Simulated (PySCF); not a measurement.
Metal–ligand bonds in Ti(OCH3)3–Y. All species are isolated molecules in the gas phase. One relaxed conformer stands for each flexible species; it need not be the lowest. Multiplicities are imposed; where one is given, others were not computed. Strings in code marks are SMILES.

The HOMO from two functionals at the same geometries (TPSS-D3(BJ)/def2-SVP), both in PySCF: PBE-D3(BJ)/def2-TZVP and B3LYP-D3(BJ)/def2-TZVP. B3LYP has the VWN-RPA correlation part, as in Gaussian. 

```csv
species,B3LYP-D3(BJ)/def2-TZVP (eV)
Y = Cl,-7.82
Y = F ([Ti(OCH3)3(F)]),-7.88
Y = SH,-6.48
```

Q: What does PBE-D3(BJ)/def2-TZVP give for each?

A: 
- Y = Cl: -6.63
- Y = F ([Ti(OCH3)3(F)]): -6.57
- Y = SH: -5.50
Over these rows, drawn at random from the members with no instability flagged (it was tested for open shells, ions and some series alone), PBE minus B3LYP-D3(BJ): mean +1.16 eV, from +0.99 eV to +1.31 eV.
